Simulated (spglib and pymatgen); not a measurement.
FeTe₆O₁₃: a form to analyse

```cif
data_Fe6O78Te36
_chemical_formula_sum 'Fe6 Te36 O78'
_space_group_name_H-M_alt 'R-3 :H'
_space_group_IT_number 148
_space_group_name_Hall '-R 3'
_cell_length_a 10.19365
_cell_length_b 10.19365
_cell_length_c 19.05502
_cell_angle_alpha 90.000
_cell_angle_beta 90.000
_cell_angle_gamma 120.000
loop_
_atom_site_label
_atom_site_type_symbol
_atom_site_symmetry_multiplicity
_atom_site_Wyckoff_symbol
_atom_site_fract_x
_atom_site_fract_y
_atom_site_fract_z
_atom_site_occupancy
Fe1 Fe 6 c 0.00000 0.00000 0.25710 1
Te1 Te 18 f 0.23733 0.08177 0.09557 1
Te2 Te 18 f 0.09983 0.60417 0.07557 1
O1 O 18 f 0.18270 0.05450 0.42850 1
O2 O 6 c 0.00000 0.00000 0.08750 1
O3 O 18 f 0.20460 0.11430 0.19310 1
O4 O 18 f 0.14440 0.19660 0.31220 1
O5 O 18 f 0.25153 0.25237 0.05227 1
```

### Question
With the formal charges Fe +2, Te +4, O -2, give the electrostatic site potentials and the Ewald energy per formula unit.

### Answer
Ewald energy -808.87 eV per FeTe6O13 (-78044 kJ/mol). Potentials: Fe (6c) -30.33 V, Te (18f at 0.237, 0.082, 0.096) -39.87 V, Te (18f at 0.100, 0.604, 0.076) -40.86 V, O (18f at 0.183, 0.055, 0.428) 24.55 V, O (6c) 23.00 V, O (18f at 0.205, 0.114, 0.193) 22.70 V, O (18f at 0.144, 0.197, 0.312) 20.15 V, O (18f at 0.252, 0.252, 0.052) 22.99 V (zero of potential: the cell average). This is the point-charge term alone, without repulsion, polarisation or covalency.

Structure: Materials Project mp-561036, relaxed with DFT. (spglib and pymatgen; tolerance 0.01 Å.)
